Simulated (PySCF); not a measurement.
Gas-phase reaction: 2 InCl3 ⇌ 2 InCl2 + Cl2

Computed with PySCF and rigid-rotor harmonic-oscillator thermochemistry at 1 bar. † marks an energy on the PBE0/def2-TZVP geometry and frequencies. MP2 and CCSD(T) freeze the core. Open shells (unrestricted): InCl2 (multiplicity 2); the rest are closed-shell singlets. In: scalar-relativistic def2 core potential, no spin-orbit coupling. InCl2: computed as isolated molecules; such fragments, hydroxides, amides, oligomers or adducts are transient or little studied in the gas. MP2 isn't extrapolated to the basis-set limit; its ΔH°(298 K) is 529.5 kJ in def2-SVP and 508.1 kJ in def2-TZVPP. CCSD(T) isn't extrapolated to the basis-set limit; its ΔH°(298 K) is 505.0 kJ in def2-SVP and 486.0 kJ in def2-TZVPP. The harmonic model lacks anharmonicity and excited electronic states, which grow with temperature; levels with a mode under 35 cm⁻¹ are left out. Soft modes under 120 cm⁻¹ make the harmonic entropy rough for InCl3, InCl2.

```
level               ΔE electronic, kJ  ΔH°(298 K), kJ  ΔS°(298 K), J/K  ΔG°(2000 K), kJ
------------------  -----------------  --------------  ---------------  ---------------
BLYP/def2-TZVP†                   393             388              169               75
CCSD(T)/def2-SVP†                 509             505              169              192
M06-2X/def2-TZVP†                 470             466              169              152
MP2/def2-SVP†                     534             530              169              216
MP2/def2-TZVPP†                   512             508              169              195
PBE/def2-TZVP†                    422             418              169              104
PBE0/def2-QZVP†                   453             448              169              135
ωB97M-V/def2-TZVP†                483             478              169              165
```
ΔH° is lowest at BLYP/def2-TZVP† and highest at MP2/def2-SVP†. No reference value is set beside these.
